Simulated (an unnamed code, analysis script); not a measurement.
# Energy of spin spirals in a free-standing square Fe monolayer, spacing 2.52 Å, part 2 of 2

Wanted: E(q) and the moments of a free-standing square Fe monolayer, spacing 2.52 Å along a path through the zone.

unnamed code; PBE, PAW set soft_1.

So far, energy a cell from q = 0 (meV): step 5 (q = (0, 0.1, 0)) 3.38.

**6. q = (0, 0.2, 0)**

Level of this step: unnamed-code DFT, spin spiral by the generalised Bloch theorem, no spin-orbit coupling; PBE, PAW set soft_1; PAW set soft_1 (unnamed code).

Contents of input.yaml:

```yaml
crystal:
  lattice:
    - [2.52, 0.0, 0.0]
    - [0.0, 2.52, 0.0]
    - [0.0, 0.0, 14.0]
  atoms:
    - { symbol: Fe, position: [0.0, 0.0, 0.5], spin: 2.99, spin_axis: [1.0, 0.0, 0.0] }
kpoints:
  mp_grid: { grid: [20, 20, 1] }
hamiltonian:
  xc: pbe
  pseudopotentials: { kind: paw, paw: { folder: soft_1 } }
scf:
  occupations: { method: fermi_dirac, width: 0.05 }
  max_iter: 120
  convergence: { dr2_threshold: 1.0e-08 }
  lower_state_search: "off"
basis:
  ecutwfc: 420.0
magnetization:
  noncollinear: true
  spin_spiral: { q: [0.0, 0.2, 0.0] }
checkpoint:
  read: start
```

On the command line:

```bash
dft run input.yaml --threads 1 --pin off --max-ram 2048MiB --backend cpu --events-out ev --progress --plain --runs-dir out
```

Numbers of over 12 decimals in the logs are rounded to 6 here.

What it wrote:

```text
[...]
Crystal: 1 atoms, lattice volume = 88.906 Å³
Basis set: ecut = 420 eV, 1735 PW (Γ)
Bands: 24, of which v1, the nominal top of the filled ones, is band 16 counted from 1 (15 counted from 0)
Symmetry: 4 space group operations
k-points: 121 of 400
[...]
SCF iter   9: F=-4478.435276 eV  HF=-4478.435276 eV  |F-HF|=4.97e-10  |Δ(HF+E_count)|=   1.41e-8  Δρ=1.65e-6  dr2=7.73e-10  dr2_m=4.81e-10  ethr=6.25e-11  |M|=2.92e0 ∫|m|=3.16e0 μB  |m|>n=2.8e-2 m-floor=2.8e-2 τ_xc=3.1e-2 mc-row=2.8e-2 uncertified=15  ⟨swp⟩=3.0  Hψ=7282  notcnv=0
SCF 1 converged in 9 iterations: F = -4478.435276 eV  dr2 = 7.73e-10
[...]
SCF converged after 9 iterations
Magnetization: |M| = 2.9232 μB,  M = (+2.9232, +0.0000, +0.0000) μB
Absolute magnetization: 3.1625 μB (∫|m|, with the PAW one-centre terms)
  site 0: m = (+2.9209, +0.0000, +0.0000) μB, |m| = 2.9209 μB  (R = 1.04 Å)
Free energy (F): -4478.435276 eV
[...]
Internal energy: -4478.421076 eV  (E = F + TS)
E sigma→0 (E₀):  -4478.428176 eV
Entropy (-TS):   -0.014200 eV (-14.200 meV/atom)
Fermi energy:    -1.100898 eV
[...]
```

Wall time 64 s (1 thread of Arm Neoverse V1, shared host); peak memory 0.69 GiB.

The energy of the cell lies 19.5 meV above that at q = 0, and the largest moment is 2.92 μB against 3.00 μB.

**7. q = (0.2, 0.2, 0)**

Changes to input.yaml since step 6:

```diff
@@ -21,3 +21,3 @@
   noncollinear: true
-  spin_spiral: { q: [0.0, 0.2, 0.0] }
+  spin_spiral: { q: [0.2, 0.2, 0.0] }
 checkpoint:
```

What it wrote:

```text
[...]
Crystal: 1 atoms, lattice volume = 88.906 Å³
Basis set: ecut = 420 eV, 1735 PW (Γ)
Bands: 24, of which v1, the nominal top of the filled ones, is band 16 counted from 1 (15 counted from 0)
Symmetry: 4 space group operations
k-points: 111 of 400
[...]
SCF iter   9: F=-4478.406196 eV  HF=-4478.406196 eV  |F-HF|=7.30e-9  |Δ(HF+E_count)|=   7.25e-8  Δρ=4.51e-6  dr2=9.72e-10  dr2_m=4.70e-9  ethr=6.25e-11  |M|=2.82e0 ∫|m|=3.14e0 μB  |m|>n=2.4e-2 m-floor=2.4e-2 τ_xc=3.6e-2 mc-row=2.4e-2  ⟨swp⟩=3.1  Hψ=6719  notcnv=0
SCF 1 converged in 9 iterations: F = -4478.406196 eV  dr2 = 9.72e-10
[...]
SCF converged after 9 iterations
Magnetization: |M| = 2.8212 μB,  M = (+2.8212, -0.0000, +0.0000) μB
Absolute magnetization: 3.1372 μB (∫|m|, with the PAW one-centre terms)
  site 0: m = (+2.8789, -0.0000, +0.0000) μB, |m| = 2.8789 μB  (R = 1.04 Å)
Free energy (F): -4478.406196 eV
[...]
Internal energy: -4478.393215 eV  (E = F + TS)
E sigma→0 (E₀):  -4478.399705 eV
Entropy (-TS):   -0.012981 eV (-12.981 meV/atom)
Fermi energy:    -1.107228 eV
[...]
```

Run time: 62 s. Hardware: 1 thread; peak memory 0.67 GiB.

The energy of the cell lies 48.5 meV above that at q = 0, and the largest moment is 2.88 μB against 3.00 μB.

**8. q = (0.5, 0.5, 0)**

Changes to input.yaml since step 7:

```diff
@@ -21,3 +21,3 @@
   noncollinear: true
-  spin_spiral: { q: [0.2, 0.2, 0.0] }
+  spin_spiral: { q: [0.5, 0.5, 0.0] }
 checkpoint:
```

What it wrote:

```text
[...]
Crystal: 1 atoms, lattice volume = 88.906 Å³
Basis set: ecut = 420 eV, 1735 PW (Γ)
Bands: 24, of which v1, the nominal top of the filled ones, is band 16 counted from 1 (15 counted from 0)
Symmetry: 4 space group operations
k-points: 111 of 400
[...]
SCF iter  11: F=-4478.141957 eV  HF=-4478.141957 eV  |F-HF|=9.02e-9  |Δ(HF+E_count)|=  4.72e-10  Δρ=4.12e-6  dr2=9.94e-9  dr2_m=1.00e-9  ethr=6.25e-11  |M|=2.49e0 ∫|m|=3.02e0 μB  |m|>n=2.5e-2 m-floor=2.5e-2 τ_xc=9.7e-3 mc-row=2.5e-2  ⟨swp⟩=3.0  Hψ=6711  notcnv=0
SCF 1 converged in 11 iterations: F = -4478.141957 eV  dr2 = 9.94e-9
[...]
SCF converged after 11 iterations
Magnetization: |M| = 2.4876 μB,  M = (+2.4876, -0.0000, +0.0000) μB
Absolute magnetization: 3.0207 μB (∫|m|, with the PAW one-centre terms)
  site 0: m = (+2.7624, -0.0000, +0.0000) μB, |m| = 2.7624 μB  (R = 1.04 Å)
Free energy (F): -4478.141957 eV
[...]
Internal energy: -4478.115524 eV  (E = F + TS)
E sigma→0 (E₀):  -4478.128740 eV
Entropy (-TS):   -0.026433 eV (-26.433 meV/atom)
Fermi energy:    -1.225742 eV
[...]
```

It took 76 s on 1 thread; peak memory 0.7 GiB.

The energy of the cell lies 313 meV above that at q = 0, and the largest moment is 2.76 μB against 3.00 μB.

The other 8 runs of this kind were made alike; their results stand in the table below.

**9. Analysis**

| q (reciprocal lattice) | path length (1/Å) | E(q) − E(0) (meV a magnetic atom) | \|m\| Fe no. 1 (μB) |
| --- | --- | --- | --- |
| (0, 0, 0) | 0.000 | 0.00 | 3.00 |
| (0, 0.1, 0) | 0.249 | 3.38 | 2.97 |
| (0, 0.2, 0) | 0.499 | 19.46 | 2.92 |
| (0, 0.4, 0) | 0.997 | 142.17 | 2.83 |
| (0, 0.5, 0) | 1.247 | 179.22 | 2.82 |
| (0.1, 0.5, 0) | 1.496 | 187.94 | 2.81 |
| (0.2, 0.5, 0) | 1.745 | 211.17 | 2.79 |
| (0.4, 0.5, 0) | 2.244 | 291.04 | 2.77 |
| (0.5, 0.5, 0) | 2.493 | 312.78 | 2.76 |
| (0.4, 0.4, 0) | 2.846 | 263.26 | 2.78 |
| (0.3, 0.3, 0) | 3.199 | 146.91 | 2.82 |
| (0.2, 0.2, 0) | 3.551 | 48.54 | 2.88 |
| (0.1, 0.1, 0) | 3.904 | 8.07 | 2.95 |
| (0, 0, 0) | 4.256 | 0.00 | 3.00 |

**10. A spin model**

For rigid moments E(q) is a sum of cosines over neighbour shells, so a fit gives the couplings, and from them an ordering temperature.

E = −Σ J e·e over ordered pairs (each pair twice, J > 0 for parallel moments) is fitted to 12 points (copies by symmetry counted).

The fitted shells:

| pair | distance (Å) | neighbours a magnetic atom | J (meV) |
| --- | --- | --- | --- |
| Fe-Fe | 2.52 | 4 | 41.3 |
| Fe-Fe | 3.564 | 4 | 2.815 |
| Fe-Fe | 5.04 | 4 | -9.649 |
| Fe-Fe | 5.635 | 8 | -1.861 |
| Fe-Fe | 7.128 | 4 | 0.4279 |
| Fe-Fe | 7.56 | 4 | 1.595 |
| Fe-Fe | 7.969 | 8 | 0.0089 |

Read from the output:

| Quantity | Value |
| --- | --- |
| r.m.s. miss of the fit | 0.5826 meV |
| ordering temperature, mean field | 1015 K |
| wavevector of the mean-field order | 0, 0, 0 reciprocal lattice |

**11. Summary of results**

```json
{
  "lowest point of the path": "q = 0",
  "highest point": "313 meV a magnetic atom",
  "J of the nearest shell": "41.3 meV",
  "mean-field temperature": "1015 K"
}
```

No spiral that was run lies below the ferromagnetic state at q = 0, and winding the moments costs up to 313 meV a magnetic atom. The moments change by at most 8 % from their size at q = 0, a modest change. The fit misses by 0.19 % of the energy range, so the shells describe the path well, though few points can't fix distant couplings. In a sheet or chain isotropic couplings alone give no order above 0 K (Mermin and Wagner), so the mean-field number is only an energy scale. The temperatures are those of classical unit spins, and mean field runs high. The 13 spiral runs took 20 min of wall time, added up. Energies are free energies at a smearing of 0.05 eV, and with partly filled levels differences shift, at times strongly, as the smearing goes to zero. The cell was taken as built, with atoms unrelaxed. In doubt: the program's search for lower states was switched off, so a lower magnetic state than those reached may exist.

[Logs and program files are shortened in this print: banners, set-up blocks, solver, clock and traceback lines can be left out without a mark of their own.]

[Logs are printed without paths, hosts, clocks, repeated set-up lines and the standing remarks that a program may print on its own settings, such as how far it seeks lower states.]

[Hosts, paths, dates, database ids (printed as entryN), source tags and the programs' standing remarks are cut or masked in the printed files.]
